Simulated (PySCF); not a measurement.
B(H)(OH)(SeH) (BH3OSe), SMILES OB[SeH]. Atoms are numbered in the order given.

```xyz
6

B     -0.5764    -1.1026     0.0000
H     -1.7576    -1.2711     0.0000
O      0.2264    -2.1852     0.0000
H      1.1677    -1.9942     0.0000
Se     0.0061     0.7578     0.0000
H      1.4539     0.4933     0.0000
```

Geometry: PBE0-D3(BJ)/def2-TZVP. One conformer was computed; it need not be the lowest.

Computed with TDDFT-ωB97X/def2-SVPD (PySCF).

Vertical excitations. Gas-phase values at a fixed geometry. State labels are in the subgroup Cs.

Computed excitation energies, oscillator strengths and character:
```json
[
 {"state": "S1", "symmetry": "A\"", "energy (eV)": "5.79", "λ (nm)": "214", "f": "0.008", "main pairs": "HOMO→LUMO 53 %, HOMO→LUMO+3 27 %, HOMO→LUMO+2 14 %"},
 {"state": "S2", "symmetry": "A'", "energy (eV)": "6.46", "λ (nm)": "192", "f": "0.138", "main pairs": "HOMO→LUMO+1 92 %"},
 {"state": "S3", "symmetry": "A\"", "energy (eV)": "6.90", "λ (nm)": "180", "f": "0.007", "main pairs": "HOMO−1→LUMO+1 88 %"},
 {"state": "S4", "symmetry": "A\"", "energy (eV)": "7.00", "λ (nm)": "177", "f": "0.078", "main pairs": "HOMO→LUMO+2 40 %, HOMO→LUMO 32 %, HOMO→LUMO+7 10 %"},
 {"state": "S5", "symmetry": "A\"", "energy (eV)": "7.55", "λ (nm)": "164", "f": "0.001", "main pairs": "HOMO→LUMO+3 42 %, HOMO→LUMO+2 29 %, HOMO→LUMO+9 10 %"},
 {"state": "S6", "symmetry": "A'", "energy (eV)": "7.66", "λ (nm)": "162", "f": "0.014", "main pairs": "HOMO−1→LUMO 69 %, HOMO−1→LUMO+3 17 %"},
 {"state": "S7", "symmetry": "A\"", "energy (eV)": "8.03", "λ (nm)": "154", "f": "0.054", "main pairs": "HOMO→LUMO+4 77 %, HOMO→LUMO+3 14 %"},
 {"state": "S8", "symmetry": "A'", "energy (eV)": "8.40", "λ (nm)": "148", "f": "0.036", "main pairs": "HOMO→LUMO+5 74 %, HOMO−1→LUMO+3 11 %"},
 {"state": "S9", "symmetry": "A'", "energy (eV)": "8.50", "λ (nm)": "146", "f": "0.017", "main pairs": "HOMO−1→LUMO+3 37 %, HOMO→LUMO+5 18 %, HOMO−1→LUMO 18 %, HOMO−1→LUMO+4 11 %"},
 {"state": "S10", "symmetry": "A\"", "energy (eV)": "8.75", "λ (nm)": "142", "f": "0.010", "main pairs": "HOMO−2→LUMO+1 56 %, HOMO→LUMO+6 29 %"},
 {"state": "T1", "symmetry": "A\"", "energy (eV)": "5.40", "λ (nm)": "230", "f": "0", "main pairs": "HOMO→LUMO 46 %, HOMO→LUMO+3 31 %, HOMO→LUMO+2 13 %"},
 {"state": "T2", "symmetry": "A'", "energy (eV)": "5.54", "λ (nm)": "224", "f": "0", "main pairs": "HOMO→LUMO+1 97 %"},
 {"state": "T3", "symmetry": "A\"", "energy (eV)": "6.45", "λ (nm)": "192", "f": "0", "main pairs": "HOMO−1→LUMO+1 89 %"},
 {"state": "T4", "symmetry": "A\"", "energy (eV)": "6.87", "λ (nm)": "180", "f": "0", "main pairs": "HOMO→LUMO+2 45 %, HOMO→LUMO 31 %, HOMO→LUMO+7 8 %"}
]
```
Triplets are in the Tamm–Dancoff approximation, which puts them higher than full response would, so one can lie above its singlet here.
